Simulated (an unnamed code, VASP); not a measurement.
# SiSn2: VASP beside the unnamed code, part 2 of 2

Aim: how closely do two programs agree when they are given the same cell, functional and k mesh? The cell is generated by rule, not measured, and may not be a known phase. The cell is taken from a series of runs on this material, whose earlier steps may have relaxed, scaled, displaced or heated it; both programs get it as it stands.

VASP 6.6.1 and the unnamed code.

So far. Step 2 (VASP: single point, PBEsol, pair 1): The run ends at a pressure of -0.51 GPa, with forces up to 0.95 eV/Å. Step 3 (unnamed code: single point, PBEsol, pair 1): The run ends at a pressure of -0.42 GPa, with forces up to 0.95 eV/Å.

**5. VASP: single point, PBEsol, pair 2**

Level of this step: PBEsol; plane waves and PAW (Si, Sn_d); invented cell (VASP).

A single point takes one fixed geometry, so differences don't come from the geometry; what else differs is listed under the comparison.

Contents of INCAR:

```
SYSTEM = SiSn2
PREC = Accurate
ENCUT = 500
EDIFF = 1E-06
NELM = 120
ISMEAR = 1
SIGMA = 0.2
LREAL = .FALSE.
ALGO = Normal
GGA = PS
NBANDS = 79
LORBIT = 11
LWAVE = .FALSE.
LCHARG = .FALSE.
ISIF = 2
LASPH = .TRUE.
GGA_COMPAT = .FALSE.
KPAR = 2
```

Contents of POSCAR:

```
SiSn2
1.0
   -5.7670116997      0.0000000000      0.0000000000
    0.0000000000     -5.7670116997     -5.7670116997
    0.0000000000     -5.7670116997      5.7670116997
Si Sn
4 8
Direct
    0.0000000000      0.0159355407      0.0000000000
    0.0000000000      0.4840644593      0.5000000000
    0.5000000000      0.0159355407      0.5000000000
    0.5000000000      0.4840644593      0.0000000000
    0.7500000000      0.2500000000      0.5000000000
    0.7500000000      0.7500000000      0.0000000000
    0.2500000000      0.9448244484      0.2500000000
    0.2500000000      0.5551755516      0.7500000000
    0.2500000000      0.9448244484      0.7500000000
    0.2500000000      0.5551755516      0.2500000000
    0.7500000000      0.7500000000      0.5000000000
    0.7500000000      0.2500000000      0.0000000000
```

Contents of KPOINTS:

```
Automatic mesh
0
Gamma
6 6 6
0 0 0
```

PAW data sets: Si and Sn_d (PBE family, release 64).

On the command line:

```sh
mpirun -np 2 vasp_std
```

Numbers of over 12 decimals in the logs are rounded to 6 here.

The log of the run:

```text
[banner, memory and clock lines left out]
running    2 mpi-ranks, on    1 nodes
[...]
[... a notice as in an earlier step ...]

 LDA part: xc-table for (Slater+PW92), standard interpolation
 POSCAR, INCAR and KPOINTS ok, starting setup
[...]
entering main loop
       N       E                     dE             d eps       ncg     rms          rms(c)
DAV:   1     0.140543176512E+04    0.14054E+04   -0.57690E+04 10637   0.205E+03
DAV:   2     0.190826207735E+03   -0.12146E+04   -0.11845E+04 10112   0.604E+02
DAV:   3    -0.325958905735E+02   -0.22342E+03   -0.21388E+03 11103   0.215E+02
DAV:   4    -0.490958200746E+02   -0.16500E+02   -0.16008E+02 11696   0.614E+01
[...]
DAV:  13    -0.484497431643E+02    0.32495E-05   -0.20019E-05 13570   0.205E-02    0.130E-02
DAV:  14    -0.484497409186E+02    0.22457E-05   -0.50526E-06  8841   0.118E-02    0.536E-03
DAV:  15    -0.484497406714E+02    0.24723E-06   -0.26457E-06  8229   0.739E-03
   1 F= -.48449741E+02 E0= -.48447392E+02  d E =-.704700E-02
```

Parts of OUTCAR (step 5):

```text
  Total       -0.7135673     -1.9810783     -1.9810783      0.0000000      3.5156995      0.0000000
  in kB       -2.9803208     -8.2742708     -8.2742708      0.0000000     14.6838466      0.0000000
  external PRESSURE =      -6.5096208 kB  Pullay stress =       0.0000000 kB

 POSITION                                       TOTAL-FORCE (eV/Angst)
 -----------------------------------------------------------------------------------
      0.00000     -0.09190     -0.09190        -0.537563      0.274091      0.274091
      0.00000     -5.67511      0.09190        -0.537563     -0.274091     -0.274091
     -2.88351     -2.97541      2.79161         0.537563      0.274091      0.274091
     -2.88351     -2.79161     -2.79161         0.537563     -0.274091     -0.274091
     -4.32526     -4.32526      1.44175         0.000000     -0.000000     -0.000000
     -4.32526     -4.32526     -4.32526         0.000000     -0.000000     -0.000000
     -1.44175     -6.89057     -4.00706         0.000000      0.601898      0.601898
     -1.44175     -7.52696      1.12355         0.000000     -0.601898     -0.601898
     -1.44175     -9.77407     -1.12355         0.000000      0.601898      0.601898
     -1.44175     -4.64346     -1.75995         0.000000     -0.601898     -0.601898
     -4.32526     -7.20876     -1.44175         0.000000     -0.000000     -0.000000
     -4.32526     -1.44175     -1.44175         0.000000     -0.000000     -0.000000
 -----------------------------------------------------------------------------------
    total drift:                               -0.000000     -0.000000     -0.000000

  FREE ENERGIE OF THE ION-ELECTRON SYSTEM (eV)
  ---------------------------------------------------
  free  energy   TOTEN  =       -48.4497406714 eV

  energy  without entropy=      -48.4426936668  energy(sigma->0) =      -48.44739167

[... 2 parts as in an earlier step ...]

[... 1 further part left out ...]
[key lines of the parts left out:]
E-fermi :   4.7659
```

The run ends at a pressure of -0.65 GPa, with forces up to 0.85 eV/Å.

**6. The unnamed code: single point, PBEsol, pair 2**

The same cell, functional, mesh and smearing now go to the unnamed code, which takes its cutoff from its data sets.

The cell is taken from a series of runs on this material, whose earlier steps may have relaxed, scaled, displaced or heated it; both programs get it as it stands.

Contents of input.yaml:

```yaml
crystal:
  lattice:
    - [-5.7670116997, 0.0, 0.0]
    - [0.0, -5.7670116997, -5.7670116997]
    - [0.0, -5.7670116997, 5.7670116997]
  atoms:
    - { symbol: Si, position: [0.0, 0.0159355407, 0.0] }
    - { symbol: Si, position: [0.0, 0.4840644593, 0.5] }
    - { symbol: Si, position: [0.5, 0.0159355407, 0.5] }
    - { symbol: Si, position: [0.5, 0.4840644593, 0.0] }
    - { symbol: Sn, position: [0.75, 0.25, 0.5] }
    - { symbol: Sn, position: [0.75, 0.75, 0.0] }
    - { symbol: Sn, position: [0.25, -0.0551755516, 0.25] }
    - { symbol: Sn, position: [0.25, 0.5551755516, 0.75] }
    - { symbol: Sn, position: [0.25, -0.0551755516, 0.75] }
    - { symbol: Sn, position: [0.25, 0.5551755516, 0.25] }
    - { symbol: Sn, position: [0.75, 0.75, 0.5] }
    - { symbol: Sn, position: [0.75, 0.25, 0.0] }
kpoints:
  mp_grid: { grid: [6, 6, 6] }
hamiltonian:
  xc: pbesol
scf:
  occupations: { method: methfessel_paxton, width: 0.2 }
output:
  forces: true
  stress: true
  eigenvalues: true
```

On the command line:

```sh
dft run input.yaml --threads 8 --pin off --max-ram 14336MiB --backend cpu --events-out ev --progress --plain --runs-dir out
```

The log of the run:

```text
[...]
Crystal: 12 atoms, lattice volume = 383.603 Å³
Basis set: ecut = 420 eV, 7467 PW (Γ), exchange–correlation on 80×120×120 points (8 copies of the dense FFT grid, shifted against one another)
Bands: 77, of which v1, the nominal top of the filled ones, is band 64 counted from 1 (63 counted from 0)
Symmetry: 8 space group operations
[...]
k-points: 64 of 216
[...]
k-point 0: bands = [... 60 lower, 4.8062, 5.0628, 5.3756, 6.9456, 7.5422, 7.6013, 7.6040, 7.6715, ... 9 higher]
  k-point 1: bands = [... 60 lower, 5.0501, 5.2900, 5.5456, 6.7123, 7.0398, 7.0702, 7.5628, 7.6119, ... 9 higher]
  k-point 2: bands = [... 60 lower, 5.4394, 5.7062, 5.8391, 6.4231, 6.5201, 6.7991, 7.0998, 7.4519, ... 9 higher]
  k-point 63: bands = [... 60 lower, 4.9825, 4.9825, 5.1650, 5.1650, 7.2618, 7.2618, 8.2251, 8.2251, ... 9 higher]
[key lines of the parts left out:]
SCF converged after 9 iterations
Free energy (F): -50075.579382 eV
Fermi energy:    6.413095 eV
P = ⅓ Tr σ = -0.5626 GPa (-5.626 kbar)
```

It took 17 s on 8 threads of Arm Neoverse V2, shared host; peak memory 2.4 GiB.

The run ends at a pressure of -0.56 GPa, with forces up to 0.85 eV/Å.

**7. Differences**

Compared:

| quantity | unnamed code | VASP | difference |
| --- | --- | --- | --- |
| pressure (GPa) | -0.56 | -0.65 | +0.09 |

Forces on 7 of the 12 atoms, those with the largest forces and the largest differences (eV/Å; atoms numbered as in POSCAR):

```
atom         unnamed x, y, z            VASP x, y, z
 Si2  -0.548, -0.282, -0.282  -0.538, -0.274, -0.274
 Si3     0.548, 0.282, 0.282     0.538, 0.274, 0.274
 Si4   0.548, -0.282, -0.282   0.538, -0.274, -0.274
 Sn7     0.000, 0.604, 0.604     0.000, 0.602, 0.602
 Sn8   0.000, -0.604, -0.604   0.000, -0.602, -0.602
 Sn9     0.000, 0.604, 0.604     0.000, 0.602, 0.602
Sn10   0.000, -0.604, -0.604   0.000, -0.602, -0.602
```

The forces differ by 5.1 meV/Å r.m.s., which is 1.4 % of the r.m.s. force of 0.360 eV/Å (both taken over all components).

**8. VASP: single point, PBEsol, pair 3**

With cell and atoms fixed, the geometry can't cause a difference; cores, projectors, grids and the points listed under the comparison can.

INCAR is that of step 5.

Contents of POSCAR:

```
SiSn2
1.0
   -5.7670116997      0.0000000000      0.0000000000
    0.0000000000     -5.7670116997     -5.7670116997
    0.0000000000     -5.7670116997      5.7670116997
Si Sn
4 8
Direct
    0.0000000000      0.0212473875      0.0000000000
    0.0000000000      0.4787526125      0.5000000000
    0.5000000000      0.0212473875      0.5000000000
    0.5000000000      0.4787526125      0.0000000000
    0.7500000000      0.2500000000      0.5000000000
    0.7500000000      0.7500000000      0.0000000000
    0.2500000000      0.9264325979      0.2500000000
    0.2500000000      0.5735674021      0.7500000000
    0.2500000000      0.9264325979      0.7500000000
    0.2500000000      0.5735674021      0.2500000000
    0.7500000000      0.7500000000      0.5000000000
    0.7500000000      0.2500000000      0.0000000000
```

KPOINTS is that of step 5.

On the command line:

```sh
mpirun -np 2 vasp_std
```

The log of the run:

```text
[... set-up lines as in an earlier step ...]
 entering main loop
       N       E                     dE             d eps       ncg     rms          rms(c)
DAV:   1     0.140246299457E+04    0.14025E+04   -0.57787E+04 10668   0.205E+03
DAV:   2     0.190599543463E+03   -0.12119E+04   -0.11820E+04 10112   0.605E+02
DAV:   3    -0.327815261549E+02   -0.22338E+03   -0.21422E+03 11042   0.215E+02
DAV:   4    -0.492788425336E+02   -0.16497E+02   -0.16028E+02 11728   0.616E+01
[...]
DAV:  12    -0.486627005635E+02    0.28624E-04   -0.16947E-04 11420   0.103E-01    0.190E-02
DAV:  13    -0.486627005696E+02   -0.61355E-08   -0.31163E-05 11648   0.287E-02    0.480E-03
DAV:  14    -0.486627014450E+02   -0.87531E-06   -0.30203E-06  8557   0.120E-02
   1 F= -.48662701E+02 E0= -.48663127E+02  d E =0.127698E-02
```

OUTCAR, selected parts (step 8):

```text
  Total       -1.2040434     -0.8674121     -0.8674121      0.0000000      7.6718872      0.0000000
  in kB       -5.0288679     -3.6228767     -3.6228767      0.0000000     32.0427883      0.0000000
  external PRESSURE =      -4.0915404 kB  Pullay stress =       0.0000000 kB

 POSITION                                       TOTAL-FORCE (eV/Angst)
 -----------------------------------------------------------------------------------
      0.00000     -0.12253     -0.12253        -0.957808      0.611445      0.611445
      0.00000     -5.64448      0.12253        -0.957808     -0.611445     -0.611445
     -2.88351     -3.00604      2.76097         0.957808      0.611445      0.611445
     -2.88351     -2.76097     -2.76097         0.957808     -0.611445     -0.611445
     -4.32526     -4.32526      1.44175         0.000000     -0.000000      0.000000
     -4.32526     -4.32526     -4.32526         0.000000     -0.000000      0.000000
     -1.44175     -6.78450     -3.90099         0.000000      0.033639      0.033639
     -1.44175     -7.63303      1.01749         0.000000     -0.033639     -0.033639
     -1.44175     -9.66801     -1.01749         0.000000      0.033639      0.033639
     -1.44175     -4.74952     -1.86602         0.000000     -0.033639     -0.033639
     -4.32526     -7.20876     -1.44175         0.000000     -0.000000      0.000000
     -4.32526     -1.44175     -1.44175         0.000000     -0.000000      0.000000
 -----------------------------------------------------------------------------------
    total drift:                               -0.000000     -0.000000     -0.000000

  FREE ENERGIE OF THE ION-ELECTRON SYSTEM (eV)
  ---------------------------------------------------
  free  energy   TOTEN  =       -48.6627014450 eV

  energy  without entropy=      -48.6639784224  energy(sigma->0) =      -48.66312710

[... 2 parts as in an earlier step ...]

[... 1 further part left out ...]
[key lines of the parts left out:]
E-fermi :   4.7337
```

The run ends at a pressure of -0.41 GPa, with forces up to 1.3 eV/Å.

**9. The unnamed code: single point, PBEsol, pair 3**

The same cell, functional, mesh and smearing now go to the unnamed code, which takes its cutoff from its data sets.

The cell is taken from a series of runs on this material, whose earlier steps may have relaxed, scaled, displaced or heated it; both programs get it as it stands.

Contents of input.yaml:

```yaml
crystal:
  lattice:
    - [-5.7670116997, 0.0, 0.0]
    - [0.0, -5.7670116997, -5.7670116997]
    - [0.0, -5.7670116997, 5.7670116997]
  atoms:
    - { symbol: Si, position: [0.0, 0.0212473875, 0.0] }
    - { symbol: Si, position: [0.0, 0.4787526125, 0.5] }
    - { symbol: Si, position: [0.5, 0.0212473875, 0.5] }
    - { symbol: Si, position: [0.5, 0.4787526125, 0.0] }
    - { symbol: Sn, position: [0.75, 0.25, 0.5] }
    - { symbol: Sn, position: [0.75, 0.75, 0.0] }
    - { symbol: Sn, position: [0.25, -0.0735674021, 0.25] }
    - { symbol: Sn, position: [0.25, 0.5735674021, 0.75] }
    - { symbol: Sn, position: [0.25, -0.0735674021, 0.75] }
    - { symbol: Sn, position: [0.25, 0.5735674021, 0.25] }
    - { symbol: Sn, position: [0.75, 0.75, 0.5] }
    - { symbol: Sn, position: [0.75, 0.25, 0.0] }
kpoints:
  mp_grid: { grid: [6, 6, 6] }
hamiltonian:
  xc: pbesol
scf:
  occupations: { method: methfessel_paxton, width: 0.2 }
output:
  forces: true
  stress: true
  eigenvalues: true
```

On the command line:

```sh
dft run input.yaml --threads 8 --pin off --max-ram 14336MiB --backend cpu --events-out ev --progress --plain --runs-dir out
```

The log of the run:

```text
[...]
Crystal: 12 atoms, lattice volume = 383.603 Å³
Basis set: ecut = 420 eV, 7467 PW (Γ), exchange–correlation on 80×120×120 points (8 copies of the dense FFT grid, shifted against one another)
Bands: 77, of which v1, the nominal top of the filled ones, is band 64 counted from 1 (63 counted from 0)
Symmetry: 8 space group operations
[...]
k-points: 64 of 216
[...]
k-point 0: bands = [... 60 lower, 4.8157, 5.1473, 5.5595, 6.6392, 7.4281, 7.4994, 7.5936, 7.6401, ... 9 higher]
  k-point 1: bands = [... 60 lower, 5.0943, 5.3710, 5.7218, 6.4856, 6.9887, 7.0934, 7.5971, 7.6079, ... 9 higher]
  k-point 2: bands = [... 60 lower, 5.5230, 5.7626, 5.9065, 6.3734, 6.4000, 6.8595, 7.1323, 7.4302, ... 9 higher]
  k-point 63: bands = [... 60 lower, 5.0256, 5.0256, 5.1957, 5.1957, 7.1248, 7.1248, 8.2365, 8.2365, ... 9 higher]
[key lines of the parts left out:]
SCF converged after 7 iterations
Free energy (F): -50075.790727 eV
Fermi energy:    6.380505 eV
P = ⅓ Tr σ = -0.3196 GPa (-3.196 kbar)
```

Elapsed: 14 s, on 8 threads of Arm Neoverse V2, shared host; peak memory 2.4 GiB.

The run ends at a pressure of -0.32 GPa, with forces up to 1.3 eV/Å.

**10. Comparison**

Compared:

```csv
quantity,unnamed code,VASP,difference
pressure (GPa),-0.32,-0.41,+0.09
```

Forces on 7 of the 12 atoms, those with the largest forces and the largest differences (eV/Å; atoms numbered as in POSCAR):

| atom | unnamed code x, y, z | VASP x, y, z |
| --- | --- | --- |
| Si1 | -0.973, 0.624, 0.624 | -0.958, 0.611, 0.611 |
| Si2 | -0.973, -0.624, -0.624 | -0.958, -0.611, -0.611 |
| Si3 | 0.973, 0.624, 0.624 | 0.958, 0.611, 0.611 |
| Si4 | 0.973, -0.624, -0.624 | 0.958, -0.611, -0.611 |
| Sn8 | 0.000, -0.035, -0.035 | 0.000, -0.034, -0.034 |
| Sn9 | 0.000, 0.035, 0.035 | 0.000, 0.034, 0.034 |
| Sn10 | 0.000, -0.035, -0.035 | 0.000, -0.034, -0.034 |

The forces differ by 7.9 meV/Å r.m.s., which is 1.8 % of the r.m.s. force of 0.430 eV/Å (both taken over all components).

**11. Outcome**

| Item | Value |
| --- | --- |
| r.m.s. force difference (single point, PBEsol, pair 1) | 0.91 % of the r.m.s. force |
| r.m.s. force difference (single point, PBEsol, pair 2) | 1.4 % of the r.m.s. force |
| r.m.s. force difference (single point, PBEsol, pair 3) | 1.8 % of the r.m.s. force |

In words: The r.m.s. force difference is 1.8 % of the r.m.s. force (single point, PBEsol, pair 3), within the 3 % picked in this series as the mark of a large difference. Such differences can come from data sets, numerical settings and the points named under the comparisons, not from the functional's error against experiment.

[Lines on the potential files, build, host, timing and source positions are cut from VASP's logs without a mark.]

[Logs are printed without paths, hosts, clocks, repeated set-up lines and the standing remarks that a program may print on its own settings, such as how far it seeks lower states.]

[Hosts, paths, dates, database ids (printed as entryN), source tags and the programs' standing remarks are cut or masked in the printed files.]

[VASP runs that did not converge can be left out without a line of their own.]
